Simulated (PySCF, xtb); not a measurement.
Homolysis of single bonds, series In F-NH2. All species are isolated molecules in the gas phase. One relaxed conformer stands for each flexible species; it need not be the lowest. Strings in code marks are SMILES.

Quantity: homolytic bond dissociation enthalpy at 298 K (no spin–orbit term), in kJ/mol. Thermal and zero-point terms are GFN2-xTB rigid-rotor harmonic values (xtb).

A: N–In bond of `[NH2][In]([F])[F]`, giving `[F][In][F]` and `[NH2]`
B: N–In bond of `[NH2][In]([NH2])[NH2]`, giving `[NH2]` and `[NH2][In][NH2]`
C: F–In bond of `[F][In]([F])[F]`, giving `[F]` and `[F][In][F]`
D: In–F bond of `[NH2][In]([NH2])[F]`, giving `[F]` and `[NH2][In][NH2]`

Question: Order them by homolytic bond dissociation enthalpy at 298 K (no spin–orbit term) (lowest first) at the level ωB97X-D3(BJ)/def2-TZVP // PBE0-D3(BJ)/def2-TZVP (PySCF).

Answer: A (296.4 kJ/mol), B (311.6 kJ/mol), C (428.9 kJ/mol), D (483.3 kJ/mol)
